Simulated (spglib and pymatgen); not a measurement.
Space group P-1 (No. 2); a = 6.9605 Å, b = 7.5025 Å, c = 8.7520 Å, α = 99.46°, β = 101.06°, γ = 104.81°

```csv
atom,site,symmetry,x,y,z
Li,2i,1,0.3896,0.2058,0.8045
Li,2i,1,0.1419,0.7539,0.1518
Mg,2i,1,0.1177,0.3803,0.6108
Mg,2i,1,0.3689,0.6198,0.3989
Si,2i,1,0.2405,0.3917,0.0317
Si,2i,1,0.9596,0.2257,0.2334
Si,2i,1,0.5213,0.2243,0.2256
Si,2i,1,0.2325,0.0252,0.4049
O,2i,1,0.3242,0.5940,0.1587
O,2i,1,0.0247,0.2602,0.0668
O,2i,1,0.3995,0.2600,0.0584
O,2i,1,0.5859,0.4100,0.3703
O,2i,1,0.0633,0.4160,0.3738
O,2i,1,0.0204,0.0476,0.2944
O,2i,1,0.7096,0.1511,0.1815
O,2i,1,0.3255,0.1947,0.5640
O,2i,1,0.1825,0.8055,0.4160
O,2i,1,0.3814,0.0386,0.2742
O,2i,1,0.1832,0.3822,0.8441
```

List the spots of the zero-order Laue zone for the beam along [110].

one of each Friedel pair, out to 0.53 1/Å (kinematic intensities, thin crystal, no double diffraction; above 0.5 % of the strongest):

```tsv
hkl	g (1/Å)	d (Å)	I (%)
001	0.119	8.370	2.9
1 -1 0	0.175	5.712	0.7
1 -1 -1	0.209	4.792	3.1
002	0.239	4.185	5.2
1 -1 2	0.301	3.324	32
2 -2 0	0.350	2.856	100
003	0.358	2.790	0.5
2 -2 1	0.374	2.676	2.5
1 -1 -3	0.394	2.540	6.6
1 -1 3	0.404	2.475	2.6
004	0.478	2.092	3.1
2 -2 -3	0.493	2.029	0.9
2 -2 3	0.509	1.964	0.7
1 -1 4	0.514	1.944	1.3
3 -3 0	0.525	1.904	0.6
3 -3 -1	0.535	1.870	2.8
```

Coordinates from mp-561336 of the Materials Project (computed, not measured). By spglib and pymatgen, symprec 0.01 Å.
